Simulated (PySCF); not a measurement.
PySCF input for C2H8GeMg, SMILES C[CH2][Mg][GeH3], PBE/def2-TZVP. The structure is a stationary point at B3LYP-D3(BJ)/def2-SVP. The structure was generated by enumeration; whether it is a known compound was not checked. Other conformers were not sampled.

```python
import numpy as np
from pyscf import gto, scf, dft, lo
from pyscf.data import radii
from pyscf.prop.polarizability import rks as pol

mol = gto.M(
    atom='''
    Mg    0.50360160   -0.56708222   -0.25204634
    C     1.68874372   -1.89185860   -1.39399500
    C     1.58651061   -1.74715499   -2.92262635
    H     1.42614306   -2.92602694   -1.09924735
    H     2.74220811   -1.76747843   -1.07763826
    H     1.88591753   -0.74152639   -3.26633695
    H     0.55766122   -1.91099987   -3.28825375
    H     2.22897752   -2.46669589   -3.46383891
    Ge   -0.95616438    1.06447864    1.14557381
    H    -1.00092760    0.73343616    2.66405163
    H    -0.48850211    2.54598715    1.08401242
    H    -2.44896244    1.10905614    0.71317354
    ''',
    basis='def2-TZVP',
    charge=0,
    spin=0,
    max_memory=1600,
    verbose=4,
)
mf = dft.RKS(mol, xc='pbe').density_fit(auxbasis='def2-universal-jkfit')
mf.grids.level = 3
mf.conv_tol = 1e-10
mf.max_cycle = 100
mf.kernel()
mf.analyze()

dm = mf.make_rdm1()
dma, dmb = (dm[0], dm[1]) if dm.ndim == 3 else (dm / 2, dm / 2)
S, Zs, sl = mol.intor('int1e_ovlp'), mol.atom_charges(), mol.aoslice_by_atom()[:, 2:]
def atom_sum(d, blocks=sl):
    return np.array([d[p0:p1].sum() for p0, p1 in blocks])
pop = {'Mulliken': (atom_sum(np.diag(dma @ S)), atom_sum(np.diag(dmb @ S)))}
for name, c in (('lowdin', lo.orth_ao(mol, 'lowdin', pre_orth_ao=None)), ('meta_lowdin', lo.orth_ao(mol, 'meta_lowdin'))):
    c = S @ c
    pop[name] = (atom_sum(np.diag(c.T @ dma @ c)), atom_sum(np.diag(c.T @ dmb @ c)))
orbo = mf.mo_coeff[:, mf.mo_occ > 0]
c = S @ lo.vec_lowdin(lo.iao.iao(mol, orbo), S)
ref = lo.iao.reference_mol(mol).aoslice_by_atom()[:, 2:]
pop['IAO'] = (atom_sum(np.diag(c.T @ dma @ c), ref), atom_sum(np.diag(c.T @ dmb @ c), ref))
for name, (a, b) in pop.items():
    print(name, 'charges', (Zs - a - b).round(4), 'spin', (a - b).round(4))
PS, RS = (dma + dmb) @ S, (dma - dmb) @ S
mayer = np.array([[(PS[a:b, c:d] * PS[c:d, a:b].T + RS[a:b, c:d] * RS[c:d, a:b].T).sum() for c, d in sl] for a, b in sl])
c = S @ lo.orth_ao(mol, 'lowdin', pre_orth_ao=None)
wa, wb = c.T @ dma @ c, c.T @ dmb @ c
wiberg = np.array([[2 * (wa[a:b, e:f]**2 + wb[a:b, e:f]**2).sum() for e, f in sl] for a, b in sl])
for i in range(mol.natm):
    for j in range(i):
        if max(mayer[i, j], wiberg[i, j]) > 0.1:
            print(f'bond order {mol.atom_symbol(j)}{j + 1}-{mol.atom_symbol(i)}{i + 1}: Mayer {mayer[i, j]:.3f}, Wiberg (Lowdin) {wiberg[i, j]:.3f}')
# multipoles about the centre of nuclear charge
Zn = np.array([gto.charge(mol.atom_pure_symbol(i)) for i in range(mol.natm)])
O = Zn @ mol.atom_coords() / Zn.sum()
R = mol.atom_coords() - O
with mol.with_common_orig(O):
    r, rr = mol.intor('int1e_r'), mol.intor('int1e_rr').reshape(3, 3, mol.nao, mol.nao)
dip = (Zs @ R - np.einsum('xij,ij->x', r, dma + dmb)) * 2.541746473
q2 = np.einsum('a,ax,ay->xy', Zs, R, R) - np.einsum('xyij,ij->xy', rr, dma + dmb)
quad = (1.5 * q2 - 0.5 * np.trace(q2) * np.eye(3)) * 1.3450342
print('dipole / D', dip.round(4), 'traceless quadrupole (Buckingham) / D A', quad.round(4))
# charges fitted to the electrostatic potential on shells of 1.4 to 2.0 van der Waals radii
rv = radii.VDW[Zn]
leb = dft.LebedevGrid.MakeAngularGrid(50)[:, :3]
pts = np.vstack([p for s in (1.4, 1.6, 1.8, 2.0) for i in range(mol.natm) for p in [mol.atom_coord(i) + s * rv[i] * leb]
                 for p in [p[(np.linalg.norm(p[:, None] - mol.atom_coords(), axis=2) >= s * rv - 1e-6).all(1)]]])
A = 1 / np.linalg.norm(pts[:, None] - mol.atom_coords(), axis=2)
V = A @ Zs - np.hstack([np.einsum('gij,ij->g', mol.intor('int1e_grids', grids=p), dma + dmb) for p in np.array_split(pts, 40)])
n = mol.natm
esp = np.linalg.solve(np.block([[A.T @ A, np.ones((n, 1))], [np.ones((1, n)), np.zeros((1, 1))]]), np.r_[A.T @ V, mol.charge])[:n]
print('ESP charges', esp.round(4))
p = pol.Polarizability(mf)
p.max_cycle_cphf = 60
try:
    alpha = p.polarizability()
except RuntimeError as err:
    print('polarisability failed:', err)
```

Log of the run:

```
[...]
MO #113 energy= 1.65435516462772   occ= 0
MO #114 energy= 1.67648394755223   occ= 0
MO #115 energy= 1.71197545437188   occ= 0
MO #116 energy= 1.75637101529644   occ= 0
MO #117 energy= 1.76114346800754   occ= 0
MO #118 energy= 1.763043691673     occ= 0
MO #119 energy= 1.76753846883939   occ= 0
MO #120 energy= 1.77246003073525   occ= 0
MO #121 energy= 1.79512158641568   occ= 0
MO #122 energy= 1.80620352030144   occ= 0
MO #123 energy= 1.83151436815829   occ= 0
MO #124 energy= 1.83936602656262   occ= 0
MO #125 energy= 1.84239435300194   occ= 0
MO #126 energy= 1.87934023205318   occ= 0
MO #127 energy= 1.93323878688533   occ= 0
MO #128 energy= 1.95095855079858   occ= 0
MO #129 energy= 2.05507400218294   occ= 0
MO #130 energy= 2.07625817123638   occ= 0
MO #131 energy= 2.18786392130905   occ= 0
MO #132 energy= 2.20979209560682   occ= 0
MO #133 energy= 2.25733987099496   occ= 0
MO #134 energy= 2.25878935517454   occ= 0
MO #135 energy= 2.2602836756796    occ= 0
MO #136 energy= 2.30577957219355   occ= 0
MO #137 energy= 2.31459417555595   occ= 0
MO #138 energy= 2.33955444595732   occ= 0
MO #139 energy= 2.3667008314021    occ= 0
MO #140 energy= 2.45076536936834   occ= 0
MO #141 energy= 2.48367372397598   occ= 0
MO #142 energy= 2.50148527577672   occ= 0
MO #143 energy= 2.50515813100095   occ= 0
MO #144 energy= 2.53668780495545   occ= 0
MO #145 energy= 2.53978411466587   occ= 0
MO #146 energy= 2.5640263631866    occ= 0
MO #147 energy= 2.62150976444088   occ= 0
MO #148 energy= 2.63499319982414   occ= 0
MO #149 energy= 2.64225591720878   occ= 0
MO #150 energy= 2.69855716683458   occ= 0
MO #151 energy= 2.73179935057032   occ= 0
MO #152 energy= 2.80668564455362   occ= 0
MO #153 energy= 2.82831347002706   occ= 0
MO #154 energy= 2.84131966924867   occ= 0
MO #155 energy= 2.84856508585526   occ= 0
MO #156 energy= 2.9513343462203    occ= 0
MO #157 energy= 3.00328814508897   occ= 0
MO #158 energy= 3.01610326856647   occ= 0
MO #159 energy= 3.02592244218963   occ= 0
MO #160 energy= 3.1137056348963    occ= 0
MO #161 energy= 3.13080083304847   occ= 0
MO #162 energy= 3.15547207224324   occ= 0
MO #163 energy= 3.2224163089423    occ= 0
MO #164 energy= 3.23500932351137   occ= 0
MO #165 energy= 3.32819304643362   occ= 0
MO #166 energy= 3.41842227685277   occ= 0
MO #167 energy= 3.51232921241425   occ= 0
MO #168 energy= 3.61355354288008   occ= 0
MO #169 energy= 3.6452938050152    occ= 0
MO #170 energy= 3.79008452293004   occ= 0
MO #171 energy= 3.82378831246857   occ= 0
MO #172 energy= 3.87273600599118   occ= 0
MO #173 energy= 3.93175354045616   occ= 0
MO #174 energy= 4.094253482637     occ= 0
MO #175 energy= 4.19502771113829   occ= 0
MO #176 energy= 4.25062664148927   occ= 0
MO #177 energy= 4.25797059207014   occ= 0
MO #178 energy= 4.25995003856135   occ= 0
MO #179 energy= 4.3176061770312    occ= 0
MO #180 energy= 4.39831488797085   occ= 0
MO #181 energy= 4.65828783246817   occ= 0
MO #182 energy= 4.96823208352792   occ= 0
MO #183 energy= 5.33049240830472   occ= 0
MO #184 energy= 6.30360355023065   occ= 0
MO #185 energy= 6.30488928075539   occ= 0
MO #186 energy= 6.3514342548131    occ= 0
MO #187 energy= 6.35591453153484   occ= 0
MO #188 energy= 6.53198730192578   occ= 0
MO #189 energy= 21.91965416402     occ= 0
MO #190 energy= 21.9895461885579   occ= 0
 ** Mulliken pop on meta-lowdin orthogonal AOs  **
 ** Mulliken pop  **
pop of  0 Mg 1s           1.99998
pop of  0 Mg 2s           1.99959
pop of  0 Mg 3s           0.83019
pop of  0 Mg 4s           0.00616
pop of  0 Mg 5s           0.00022
pop of  0 Mg 2px          1.99968
pop of  0 Mg 2py          1.99969
pop of  0 Mg 2pz          1.99967
pop of  0 Mg 3px          0.00787
pop of  0 Mg 3py          0.00938
pop of  0 Mg 3pz          0.00529
pop of  0 Mg 4px          0.00409
pop of  0 Mg 4py          0.00499
pop of  0 Mg 4pz          0.00424
pop of  0 Mg 5px          0.00262
pop of  0 Mg 5py          0.00313
pop of  0 Mg 5pz          0.00283
pop of  0 Mg 3dxy         0.00018
pop of  0 Mg 3dyz         0.00018
pop of  0 Mg 3dz^2        0.00008
pop of  0 Mg 3dxz         0.00015
pop of  0 Mg 3dx2-y2      0.00011
pop of  0 Mg 4dxy         0.00136
pop of  0 Mg 4dyz         0.00158
pop of  0 Mg 4dz^2        0.00027
pop of  0 Mg 4dxz         0.00127
pop of  0 Mg 4dx2-y2      0.00045
pop of  0 Mg 5dxy         0.00027
pop of  0 Mg 5dyz         0.00028
pop of  0 Mg 5dz^2        0.00042
pop of  0 Mg 5dxz         0.00026
pop of  0 Mg 5dx2-y2      0.00030
pop of  1 C 1s            1.99985
pop of  1 C 2s            1.14792
pop of  1 C 3s            0.00638
pop of  1 C 4s            0.00131
pop of  1 C 5s            0.00025
pop of  1 C 2px           1.21710
pop of  1 C 2py           1.24360
pop of  1 C 2pz           1.08541
pop of  1 C 3px           0.00645
pop of  1 C 3py           0.00796
pop of  1 C 3pz           0.00487
pop of  1 C 4px           0.00029
pop of  1 C 4py           0.00027
pop of  1 C 4pz           0.00064
pop of  1 C 3dxy          0.00032
pop of  1 C 3dyz          0.00085
pop of  1 C 3dz^2         0.00053
pop of  1 C 3dxz          0.00077
pop of  1 C 3dx2-y2       0.00047
pop of  1 C 4dxy          0.00008
pop of  1 C 4dyz          0.00028
pop of  1 C 4dz^2         0.00031
pop of  1 C 4dxz          0.00024
pop of  1 C 4dx2-y2       0.00043
pop of  1 C 4f-3          0.00016
pop of  1 C 4f-2          0.00002
pop of  1 C 4f-1          0.00009
pop of  1 C 4f+0          0.00052
pop of  1 C 4f+1          0.00006
pop of  1 C 4f+2          0.00003
pop of  1 C 4f+3          0.00036
pop of  2 C 1s            1.99985
pop of  2 C 2s            1.03544
pop of  2 C 3s            0.00227
pop of  2 C 4s            0.00088
pop of  2 C 5s            0.00003
pop of  2 C 2px           1.12333
pop of  2 C 2py           1.12414
pop of  2 C 2pz           1.03770
pop of  2 C 3px           0.00138
pop of  2 C 3py           0.00133
pop of  2 C 3pz           0.00199
pop of  2 C 4px           0.00018
pop of  2 C 4py           0.00019
pop of  2 C 4pz           0.00066
pop of  2 C 3dxy          0.00036
pop of  2 C 3dyz          0.00085
pop of  2 C 3dz^2         0.00087
pop of  2 C 3dxz          0.00077
pop of  2 C 3dx2-y2       0.00081
pop of  2 C 4dxy          0.00016
pop of  2 C 4dyz          0.00014
pop of  2 C 4dz^2         0.00010
pop of  2 C 4dxz          0.00014
pop of  2 C 4dx2-y2       0.00012
pop of  2 C 4f-3          0.00025
pop of  2 C 4f-2          0.00009
pop of  2 C 4f-1          0.00009
pop of  2 C 4f+0          0.00083
pop of  2 C 4f+1          0.00006
pop of  2 C 4f+2          0.00003
pop of  2 C 4f+3          0.00055
pop of  3 H 1s            0.89615
pop of  3 H 2s            0.00290
pop of  3 H 3s            0.00202
pop of  3 H 2px           0.00026
pop of  3 H 2py           0.00054
pop of  3 H 2pz           0.00018
pop of  4 H 1s            0.89615
pop of  4 H 2s            0.00290
pop of  4 H 3s            0.00202
pop of  4 H 2px           0.00052
pop of  4 H 2py           0.00027
pop of  4 H 2pz           0.00018
pop of  5 H 1s            0.89149
pop of  5 H 2s            0.00309
pop of  5 H 3s            0.00214
pop of  5 H 2px           0.00015
pop of  5 H 2py           0.00044
pop of  5 H 2pz           0.00016
pop of  6 H 1s            0.89147
pop of  6 H 2s            0.00309
pop of  6 H 3s            0.00214
pop of  6 H 2px           0.00047
pop of  6 H 2py           0.00012
pop of  6 H 2pz           0.00016
pop of  7 H 1s            0.88815
pop of  7 H 2s            0.00359
pop of  7 H 3s            0.00242
pop of  7 H 2px           0.00025
pop of  7 H 2py           0.00030
pop of  7 H 2pz           0.00022
pop of  8 Ge 1s           1.99998
pop of  8 Ge 2s           1.99965
pop of  8 Ge 3s           1.99892
pop of  8 Ge 4s           1.34996
pop of  8 Ge 5s           0.00914
pop of  8 Ge 6s           0.00111
pop of  8 Ge 2px          1.99995
pop of  8 Ge 2py          1.99995
pop of  8 Ge 2pz          1.99995
pop of  8 Ge 3px          1.99982
pop of  8 Ge 3py          1.99982
pop of  8 Ge 3pz          1.99982
pop of  8 Ge 4px          1.01840
pop of  8 Ge 4py          1.04726
pop of  8 Ge 4pz          1.00903
pop of  8 Ge 5px          0.00422
pop of  8 Ge 5py          0.00440
pop of  8 Ge 5pz          0.00426
pop of  8 Ge 6px          0.00014
pop of  8 Ge 6py          0.00015
pop of  8 Ge 6pz          0.00014
pop of  8 Ge 3dxy         1.99892
pop of  8 Ge 3dyz         1.99897
pop of  8 Ge 3dz^2        1.99844
pop of  8 Ge 3dxz         1.99894
pop of  8 Ge 3dx2-y2      1.99850
pop of  8 Ge 4dxy         0.00236
pop of  8 Ge 4dyz         0.00216
pop of  8 Ge 4dz^2        0.00212
pop of  8 Ge 4dxz         0.00203
pop of  8 Ge 4dx2-y2      0.00188
pop of  8 Ge 5dxy         0.00260
pop of  8 Ge 5dyz         0.00252
pop of  8 Ge 5dz^2        0.00036
pop of  8 Ge 5dxz         0.00212
pop of  8 Ge 5dx2-y2      0.00033
pop of  8 Ge 6dxy         0.00067
pop of  8 Ge 6dyz         0.00065
pop of  8 Ge 6dz^2        0.00064
pop of  8 Ge 6dxz         0.00057
pop of  8 Ge 6dx2-y2      0.00068
pop of  8 Ge 4f-3         0.00010
pop of  8 Ge 4f-2         0.00027
pop of  8 Ge 4f-1         0.00027
pop of  8 Ge 4f+0         0.00047
pop of  8 Ge 4f+1         0.00003
pop of  8 Ge 4f+2         0.00006
pop of  8 Ge 4f+3         0.00046
pop of  9 H 1s            1.02669
pop of  9 H 2s            0.00232
pop of  9 H 3s            0.00033
pop of  9 H 2px           0.00005
pop of  9 H 2py           0.00009
pop of  9 H 2pz           0.00139
pop of  10 H 1s           1.02672
pop of  10 H 2s           0.00231
pop of  10 H 3s           0.00033
pop of  10 H 2px          0.00015
pop of  10 H 2py          0.00134
pop of  10 H 2pz          0.00005
pop of  11 H 1s           1.02671
pop of  11 H 2s           0.00231
pop of  11 H 3s           0.00033
pop of  11 H 2px          0.00135
pop of  11 H 2py          0.00005
pop of  11 H 2pz          0.00013
 [note: PySCF takes these on meta-Lowdin orbitals]
 ** Mulliken atomic charges  **
charge of    0Mg =      1.11320
charge of    1C =     -0.72783
charge of    2C =     -0.33561
charge of    3H =      0.09795
charge of    4H =      0.09795
charge of    5H =      0.10254
charge of    6H =      0.10256
charge of    7H =      0.10507
charge of    8Ge =     -0.46318
charge of    9H =     -0.03087
charge of   10H =     -0.03089
charge of   11H =     -0.03088
Dipole moment(X, Y, Z, Debye):  0.86572, -0.97078, -0.65319
Mulliken charges [ 0.5683 -0.526  -0.3636  0.1288  0.1289  0.1145  0.1146  0.1147 -0.2434
 -0.0127 -0.0121 -0.012 ] spin [0. 0. 0. 0. 0. 0. 0. 0. 0. 0. 0. 0.]
lowdin charges [ 0.3203 -0.5392 -0.3649  0.1356  0.1356  0.1206  0.1206  0.1123  0.0836
 -0.0415 -0.0415 -0.0414] spin [0. 0. 0. 0. 0. 0. 0. 0. 0. 0. 0. 0.]
meta_lowdin charges [ 1.1132 -0.7278 -0.3356  0.0979  0.0979  0.1025  0.1026  0.1051 -0.4632
 -0.0309 -0.0309 -0.0309] spin [0. 0. 0. 0. 0. 0. 0. 0. 0. 0. 0. 0.]
IAO charges [ 1.221  -0.8365 -0.4199  0.1245  0.1245  0.1304  0.1304  0.1315 -0.4404
 -0.0552 -0.0552 -0.0552] spin [0. 0. 0. 0. 0. 0. 0. 0. 0. 0. 0. 0.]
bond order Mg1-C2: Mayer 0.762, Wiberg (Lowdin) 0.880
bond order Mg1-C3: Mayer 0.019, Wiberg (Lowdin) 0.149
bond order C2-C3: Mayer 0.994, Wiberg (Lowdin) 1.387
bond order C2-H4: Mayer 0.937, Wiberg (Lowdin) 0.870
bond order C2-H5: Mayer 0.937, Wiberg (Lowdin) 0.870
bond order C3-H6: Mayer 0.968, Wiberg (Lowdin) 0.904
bond order C3-H7: Mayer 0.968, Wiberg (Lowdin) 0.904
bond order C3-H8: Mayer 0.960, Wiberg (Lowdin) 0.910
bond order Mg1-Ge9: Mayer 0.759, Wiberg (Lowdin) 1.129
bond order Ge9-H10: Mayer 0.938, Wiberg (Lowdin) 0.940
bond order Ge9-H11: Mayer 0.937, Wiberg (Lowdin) 0.940
bond order Ge9-H12: Mayer 0.938, Wiberg (Lowdin) 0.939
dipole / D [ 0.8657 -0.9708 -0.6532] traceless quadrupole (Buckingham) / D A [[ 1.1589  6.2548  5.9087]
 [ 6.2548 -0.2154 -6.5657]
 [ 5.9087 -6.5657 -0.9436]]
ESP charges [ 5.670e-01 -1.909e-01 -4.790e-02 -9.600e-03 -1.050e-02  1.000e-04
 -1.000e-04  1.760e-02 -3.118e-01 -7.500e-03 -3.600e-03 -2.700e-03]
Isotropic polarizability 100.492403704
Polarizability anisotropy 8.65022749687
```

The run converged.

Cost: very roughly 40 core-seconds.
